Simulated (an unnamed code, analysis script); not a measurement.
# Two sublattices in a transverse field: MnS (Rambergite)

How strongly are the opposed sublattices of MnS (Rambergite) coupled? Work it out from the canting at one field.

Method: LDA with U = 4 eV on Mn d (ortho-atomic projectors), PAW set soft_1 (files made for PBE), in the unnamed code.

The database entry behind the starting cell differs from later determinations by our own check (about 0.3 % short against later determinations), so it need not match the best structure at ambient conditions.

## (1) The starting structure

The structure is hexagonal, space group P6_3mc (No. 186). The conventional cell has a = 3.976 Å, b = 3.976 Å, c = 6.432 Å, α = 90.00°, β = 90.00°, γ = 120.00°. Mn has 4 S at 2.41 to 2.48 Å nearest. Nearest to S lie 4 Mn at 2.41 to 2.48 Å. Farther neighbours and most contacts between anions are not listed.

The cell of this run holds 8 atoms, 4 of them with a starting moment; values «a cell» refer to the cell of the run in question.

## (2) One of the runs

File input.yaml:

```yaml
crystal:
  lattice:
    - [3.976, 0.0, 0.0]
    - [-3.976, 6.8866340108, 0.0]
    - [0.0, 0.0, 6.432]
  atoms:
    - { symbol: Mn, position: [0.3333333333, 0.3333333334, 0.0], spin: 4.24, spin_axis: [0.039968, 0.0, 0.999201] }
    - { symbol: Mn, position: [0.3333333333, 0.8333333333, 0.0], spin: 4.24, spin_axis: [0.039968, 0.0, -0.999201] }
    - { symbol: Mn, position: [0.6666666667, 0.1666666666, 0.5], spin: 4.24, spin_axis: [0.039968, 0.0, -0.999201] }
    - { symbol: Mn, position: [0.6666666667, 0.6666666666, 0.5], spin: 4.24, spin_axis: [0.039968, 0.0, 0.999201] }
    - { symbol: S, position: [0.3333333333, 0.3333333334, 0.385] }
    - { symbol: S, position: [0.3333333333, 0.8333333333, 0.385] }
    - { symbol: S, position: [0.6666666667, 0.1666666666, 0.885] }
    - { symbol: S, position: [0.6666666667, 0.6666666666, 0.885] }
kpoints:
  mp_grid: { grid: [6, 3, 3] }
hamiltonian:
  xc: lda
  hubbard:
    projectors: ortho-atomic
    sites: [{ species: Mn, l: d, u_eff: 4.0 }]
  pseudopotentials: { kind: paw, paw: { folder: soft_1 }, xc_functional: pbe }
scf:
  occupations: { method: fermi_dirac, width: 0.05 }
  max_iter: 120
  convergence: { dr2_threshold: 1.0e-09 }
basis:
  ecutwfc: 420.0
magnetization:
  noncollinear: true
  magnetic_field: [200.0, 0.0, 0.0]
checkpoint:
  read: start
```

Launch:

```console
dft run input.yaml --threads 1 --pin off --max-ram 2560MiB --backend cpu --events-out ev --progress --plain --runs-dir out
```

Numbers of over 12 decimals in the logs are rounded to 6 here.

Output:

```text
Warning: checkpoint.read: spin treatment differs: saved collinear, current noncollinear; the saved charge density seeds this run and the saved magnetisation is not carried: the magnetisation starts from this deck's starting moments; the saved density holds an absolute magnetisation of 1.9e1 μB; saved orbitals, DFT+U occupations, PAW projector densities and the kinetic-energy density are not carried
[...]
k-point 0: bands = [... 80 lower, 5.6669, 5.8269, 5.8857, 6.0352, 8.2801, 8.5438, 8.6952, 8.8805, ... 18 higher]
  k-point 1: bands = [... 80 lower, 5.5634, 5.7254, 5.7487, 5.9382, 8.8572, 9.0763, 9.0799, 9.2245, ... 18 higher]
  k-point 2: bands = [... 80 lower, 5.4865, 5.7669, 5.7854, 5.9608, 8.8854, 8.9436, 9.1485, 9.2072, ... 18 higher]
  k-point 23: bands = [... 80 lower, 4.7576, 4.7576, 5.3139, 5.3139, 8.7931, 8.7931, 8.9721, 8.9721, ... 18 higher]
Occupation matrices written to <dir>
[key lines of the parts left out:]
SCF converged after 33 iterations (30 of them on 102 bands)
Magnetization: |M| = 6.3082 μB,  M = (+6.3082, -0.0000, -0.0000) μB
Free energy (F): -18841.328232 eV
Fermi energy:    7.174002 eV
```

It took 15 min on 1 thread of Intel Xeon at 2.50GHz (Skylake/Cascade Lake), shared host; peak memory 1.1 GiB.

## (3) The results

The cell holds 4 magnetic atoms in two opposed sublattices. The runs differ in the field along x, and energies include the Zeeman term.

| B (T) | canting φ (°) | M_x (μB a cell) | E − E(200 T) (meV a cell) |
| --- | --- | --- | --- |
| 200 | 18.74 | 6.308 | 0.00 |
| 500 | ? | ? | ? |
| 1200 | 90.00 | 20.000 | -968.61 |

Wanted: canting and energy at 500 T.

## (4) The model

Let both sublattices cant by φ towards the field, so e_A·e_B = −cos 2φ. With E = −Σ J e·e over ordered pairs and J_AB < 0 the sum of one atom's couplings to the other sublattice, the energy an atom is −|J_AB| cos 2φ − μ B sin φ, up to a constant. Setting its slope to zero gives sin φ = μB/(4|J_AB|). The moment that turns with an atom is μ = M_x/(n sin φ) = 6.308/(4 × 0.3212) = 4.91 μB, and one μB·T is 0.05788 meV. So |J_AB| = 4.91 × 200 × 0.05788/(4 × 0.3212) = 44.2 meV.

Since sin φ is proportional to B, at 500 T sin φ = 0.3212 × 500/200 = 0.8030, or φ = 53.4°. Saturation comes at B = 200/0.3212 = 623 T.

Below saturation M_x = χB with χ = 6.308/200 μB/T, and dE/dB = −M_x gives E = −½χB². Between the two fields that is −½ × 6.308/200 × (500² − 200²) × 0.05788 = -192 meV.

## (5) Summary of results

```json
{"|J_AB|": "44.2 meV", "saturation field of the model": "623 T", "predicted at 500 T": "53.4°, -192 meV", "computed at 500 T": "49.2°, -187 meV"}
```

In words: The model predicts 53.4° and -192 meV, and the run gave 49.2° and -187 meV. At 1200 T, over the model's saturation field, the run gave 90.0°. The site moment inside the sphere is 4.24 μB, against μ = 4.91 μB for all that turns with the atom. In this model the parallel state lies 2|J_AB| = 88.5 meV an atom above the opposed one. Spin–orbit coupling is switched off, so there is no anisotropy, and the real order can need a larger cell.

[Logs and program files are shortened in this print: banners, set-up blocks, solver, clock and traceback lines can be left out without a mark of their own.]

[Logs are printed without paths, hosts, clocks, repeated set-up lines and the standing remarks that a program may print on its own settings, such as how far it seeks lower states.]

[Hosts, paths, dates, database ids (printed as entryN), source tags and the programs' standing remarks are cut or masked in the printed files.]
